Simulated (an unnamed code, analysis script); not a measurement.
# VAu4: E(M) from dE/dM

For VAu4, rebuild E(M) from the holding fields alone, and find where a free run should settle.

Calculated with the unnamed code; PBE, PAW set soft_2.

## 1. The structure

The structure is tetragonal, space group I4/m (No. 87). The conventional cell has a = 6.491 Å, b = 6.491 Å, c = 4.030 Å, α = 90.00°, β = 90.00°, γ = 90.00°. V has 12 Au at 2.86 to 2.90 Å nearest. Nearest to Au lie 9 Au at 2.83 to 2.98 Å and 3 V at 2.86 to 2.90 Å. Farther neighbours are not listed.

The cell comes from the Materials Project, a database of computed structures, and the real compound, where it exists, may take another one.

## 2. One of the runs

Contents of input.yaml:

```yaml
crystal:
  lattice:
    - [-3.2455251747, 3.2455251747, 2.01502802]
    - [3.2455251747, -3.2455251747, 2.01502802]
    - [3.2455251747, 3.2455251747, -2.01502802]
  atoms:
    - { symbol: V, position: [0.0, 0.0, 0.0], spin: 0.28 }
    - { symbol: Au, position: [0.60341642, 0.20474355, 0.80815997] }
    - { symbol: Au, position: [0.39658358, 0.79525645, 0.19184003] }
    - { symbol: Au, position: [0.20474355, 0.39658358, 0.60132713] }
    - { symbol: Au, position: [0.79525645, 0.60341642, 0.39867287] }
magnetization:
  spin_polarized: true
  initial_magnetization: 0.28
  spin_locking: { lock_magnetization: hard }
kpoints:
  mp_grid: { grid: [11, 11, 11] }
hamiltonian:
  xc: pbe
scf:
  occupations: { method: fermi_dirac, width: 0.05 }
  max_iter: 120
  convergence: { dr2_threshold: 1.0e-08 }
basis:
  ecutwfc: 420.0
```

On the command line:

```
dft run input.yaml --threads 1 --pin off --max-ram 2560MiB --backend cpu --events-out ev --progress --plain --runs-dir out
```

Numbers of over 12 decimals in the logs are rounded to 6 here.

The log of the run:

```text
Engine: dft, x86_64-unknown-linux-gnu
Pseudopotentials: kind: paw
Pseudopotential: V, paw, valence charge 13, recommended cutoff 420 eV (normal), V.paw
Pseudopotential: Au, paw, valence charge 19, recommended cutoff 420 eV (normal), Au.paw
Functional definition: PBE
  parameter kappa = 0.804
  parameter beta = 0.066725
  exchange = pbe_x(kappa = kappa, mu = beta*pi^2/3)
[...]
E_nonlocal   = 248.029959
  E_hartree    = 3440.097179
  E_xc         = -1042.185328
  E_vxc        = -1265.936401  (∫ρ·V_xc dr)
  E_paw        = -39936.915124  (= ΣΔE_a)
  E_vpaw       = -1640.053841  (= ΣTr[D̂ρ^β])
  E_aug_tail   = 0.006163  (compensation charges beyond the density's cutoff)
  E_ewald      = -12934.066148
  E_smearing   = -0.052767  (= −TS)
  E_closure    = 0.000000  (closes the sum)
  Σ components = -55509.499428   (vs F -55509.499428, Δ=0.00e0)
[key lines of the parts left out:]
SCF converged after 16 iterations
Magnetization: 0.2800 μB (44.6400 up, 44.3600 down)
Free energy (F): -55509.499428 eV
Fermi energy:    19.586962 (↑ 19.470535, ↓ 19.703388) eV
```

The job ended after 2 min (1 thread of AMD EPYC 7R32 (Zen 2), shared host; peak memory 1.2 GiB).

## 3. The table

The runs differ in the fixed total moment M alone. Energies count from a run without spin. The field is B = (E_F↑ − E_F↓)/2μB.

| M (μB a cell) | E (meV a cell) | B (T) |
| --- | --- | --- |
| 0.28 | -45.29 | -2011 |
| 0.56 | -86.23 | -3004 |
| 0.84 | -141.28 | -3739 |
| 1.12 | -205.06 | -3999 |
| 1.4 | ? | -2969 |
| 1.68 | -299.47 | -1533 |
| 1.96 | -311.27 | 151 |
| 2.239 | -295.05 | 1706 |
| 2.519 | -257.55 | 2931 |

Wanted: E at M = 1.4 μB.

## 4. The relation

Moving δN electrons from the down to the up channel costs (E_F↑ − E_F↓) δN and raises M by 2 μB δN, so dE/dM = (E_F↑ − E_F↓)/2μB = B, and one tesla is 0.05788 meV per μB. Between neighbours the trapezoid rule gives ΔE ≈ ½ (B₁ + B₂) ΔM × 0.05788:

| from M | to M | ΔE by the rule (meV) | ΔE of the runs (meV) |
| --- | --- | --- | --- |
| 0.28 | 0.56 | -40.64 | -40.93 |
| 0.56 | 0.84 | -54.64 | -55.06 |
| 0.84 | 1.12 | -62.71 | -63.78 |
| 1.12 | 1.4 | -56.46 | ? |
| 1.4 | 1.68 | -36.48 | ? |
| 1.68 | 1.96 | -11.20 | -11.80 |
| 1.96 | 2.239 | 14.99 | 16.23 |
| 2.239 | 2.519 | 37.58 | 37.49 |

So E(1.4) ≈ -205.06 + ½ × (-3999 + -2969) × 0.28 × 0.05788 = -261.5 meV.

## 5. Where the field vanishes

B changes sign from negative to positive between 1.68 and 1.96 μB, a minimum of E. Linear interpolation puts B = 0 at M = 1.68 + 1533 × 0.28 / 1684 = 1.93 μB.

## 6. Outcome

* predicted energy: -262 meV
* computed energy: -263 meV
* moment at B = 0, by hand and by a free run: 1.93 and 1.94 μB

The rule predicts -261.5 meV, and the run gave -263.2 meV; the trapezoid rule takes B as linear between the points. A free run settled at 1.94 μB, against 1.93 μB by hand. From M = 0, with E = 0 and B = 0, the rule would give -16 meV at the first row against -45.3, so these runs don't join the state without spin smoothly. Only parallel starts were used; spin–orbit coupling and spin fluctuations are left out. Energies are free energies at a smearing of 0.05 eV, and with partly filled levels differences shift, at times strongly, as the smearing goes to zero.

[Logs and program files are shortened in this print: banners, set-up blocks, solver, clock and traceback lines can be left out without a mark of their own.]

[Logs are printed without paths, hosts, clocks, repeated set-up lines and the standing remarks that a program may print on its own settings, such as how far it seeks lower states.]

[Hosts, paths, dates, database ids (printed as entryN), source tags and the programs' standing remarks are cut or masked in the printed files.]
